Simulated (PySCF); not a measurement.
Gas-phase reaction: 3 AlH2Cl → AlCl + 2 Cl + 2 AlH3

Computed with PySCF and rigid-rotor harmonic-oscillator thermochemistry at 1 bar. † marks an energy on the PBE0/def2-TZVP geometry and frequencies; other levels use their own. CCSD(T) freezes the core. 6-31G* has spherical d functions here. Open shells (unrestricted): Cl (multiplicity 2); the rest are closed-shell singlets. Spin-orbit splitting is ignored; it lowers the true energy and changes the entropy of Cl. AlH2Cl, AlH3: computed as isolated molecules; such fragments, hydroxides, amides, oligomers or adducts are transient or little studied in the gas. CCSD(T) isn't extrapolated to the basis-set limit.

HF/6-31G* gives ΔH°(298 K) = 631 kJ.

Question: What do CCSD(T)/def2-TZVPP†, LDA/def2-TZVP†, ωB97X-V/def2-TZVP† give?

Answer: CCSD(T)/def2-TZVPP†: 780 kJ; LDA/def2-TZVP†: 897 kJ; ωB97X-V/def2-TZVP†: 813 kJ. For scale, ΔH°(298 K) is 631 kJ at this level, 802 kJ at ωB97M-V/def2-TZVP†, and runs from 631 to 946 kJ over the 20 levels computed († marks an energy on the PBE0/def2-TZVP geometry).
